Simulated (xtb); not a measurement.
B(CF3)(H)(Me) (C2H4BF3), SMILES CBC(F)(F)F. All values are semi-empirical tight-binding results from xtb (GFN2-xTB unless named), good for trends rather than for accurate numbers. Geometry optimised at GFN2-xTB. The structure was generated by enumeration, and PubChem lists no compound with its InChIKey, so it may never have been made.

The geometry has at least one imaginary mode, so it is a saddle point at that level.

- orbital gap = 3.92 eV
- dipole moment = 3.83 D
- static polarisability (D4 model) = 42.9 bohr³
- solvation energy, GFN2-xTB/ALPB(water) = -3.8 kcal/mol
- solvation energy, GFN2-xTB/ALPB(octanol) = -4.2 kcal/mol

Computed IR lines (harmonic; lines under 4 % of the strongest left out, lines within 3 cm⁻¹ merged):
ν (cm⁻¹): 467 (w), 542 (w), 827 (s), 870 (m), 990 (w), 1001 (s), 1024 (vs), 1103 (s), 1209 (w), 1358 (m), 2702 (m), 3065 (w) (against the strongest line: vs over 80 %, s over 45 %, m over 15 %, w over 4 %, vw less)
